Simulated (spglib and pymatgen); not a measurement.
Total pair distribution g(r) of the ideal crystal, all pairs weighted alike, broadened by a Gaussian of σ = 0.08 Å:

```
r (Å) | g(r)
      2.5 |  0.00
      2.6 |  0.08
      2.7 | ###### 0.89
      2.8 | ################### 3.02
      2.9 | ############################## 4.77
      3.0 | ####################### 3.68
      3.1 | ###### 1.00
      3.2 | ### 0.41
      3.3 | ########### 1.83
      3.4 | ############# 2.12
      3.5 | ####### 1.06
      3.6 | ######### 1.45
      3.7 | ##### 0.87
      3.8 | # 0.18
      3.9 | ## 0.34
      4.0 | ##### 0.83
      4.1 | #### 0.58
      4.2 | #### 0.68
      4.3 | #### 0.59
      4.4 | # 0.17
      4.5 | ## 0.33
      4.6 | ###### 0.91
      4.7 | ######## 1.29
      4.8 | ##### 0.72
      4.9 | #### 0.60
      5.0 | ## 0.32
      5.1 | ## 0.28
      5.2 | #### 0.59
      5.3 | ####### 1.07
      5.4 | ######### 1.43
      5.5 | ########### 1.71
      5.6 | ################# 2.77
      5.7 | ############### 2.46
      5.8 | ########## 1.59
      5.9 | ######## 1.24
      6.0 | ######## 1.26
```

Problem. Which structure gives this pair distribution?
A. SrInAu5, I-4m2 (No. 119), a = b = 7.2793 Å, c = 5.4967 Å, α = β = γ = 90.00°
B. SrIn3Au, I4mm (No. 107), a = b = 4.6002 Å, c = 12.5025 Å, α = β = γ = 90.00°
C. LuInAu, P-62m (No. 189), a = b = 7.5726 Å, c = 3.9476 Å, α = β = 90.00°, γ = 120.00°
D. Zr2InAu2, P4/mbm (No. 127), a = b = 7.6467 Å, c = 3.6076 Å, α = β = γ = 90.00°

Solution. D, Zr2InAu2, P4/mbm (No. 127), a = b = 7.6467 Å, c = 3.6076 Å, α = β = γ = 90.00°

Other candidates: SrInAu5, DFT-relaxed, Materials Project mp-1218230; LuInAu, DFT-relaxed, Materials Project mp-1091370; SrIn3Au, DFT-relaxed, Materials Project mp-1218236.

Coordinates from mp-1079489 of the Materials Project (computed, not measured). Analysis: spglib and pymatgen, 0.01 Å.
